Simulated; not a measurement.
Singlet–triplet gaps on each state's B3LYP-D3(BJ)/def2-TZVP minimum, without zero-point energy; R- is a restricted and U- an unrestricted singlet; active spaces average both states.

Comparison levels: FIC-MRCISD+Q on SA-CASSCF(2,3)/cc-pVQZ for BF (SMILES [B]F); FIC-MRCISD+Q on SA-CASSCF(4,3)/cc-pV(Q+d)Z for CH2S (SMILES C=S); FIC-MRCISD+Q on SA-CASSCF(4,4)/cc-pVQZ for C2H2 (SMILES C#C); FIC-MRCISD+Q on SA-CASSCF(6,5)/cc-pV(Q+d)Z for PH (SMILES [PH]); FIC-MRCISD+Q on SA-CASSCF(6,6)/cc-pVQZ for CH2 (SMILES [CH2]). Frozen inner cores. It is one level among others.

Computed with the unnamed code, MOPAC. Each number belongs to the level named with it.

```csv
system,PM6,R-PBE0/def2-TZVPP,R-B3LYP/def2-TZVPP,PM7,comparison level
PH (SMILES [PH]),32.4,36.5,31.9,68.1,?
BF (SMILES [B]F),-70.7,-73.8,-78.8,-28.1,-83.1
C2H2 (SMILES C#C),-69.5,-83.5,-86.7,-73.0,?
CH2S (SMILES C=S),-5.0,-36.0,-38.0,-17.1,-44.8
CH2 (SMILES [CH2]),27.3,17.7,11.7,20.7,9.0
```

### Question
Values are the adiabatic gap E(singlet) − E(triplet) in kcal/mol. Complete the blanks.

### Answer

- PH (SMILES [PH]), comparison level: 21.8
- C2H2 (SMILES C#C), comparison level: -90.0

Coupled-cluster runs raised doubts (unstable or contaminated determinant, T1, other roots) for PH (SMILES [PH]), CH2S (SMILES C=S), CH2 (SMILES [CH2]).
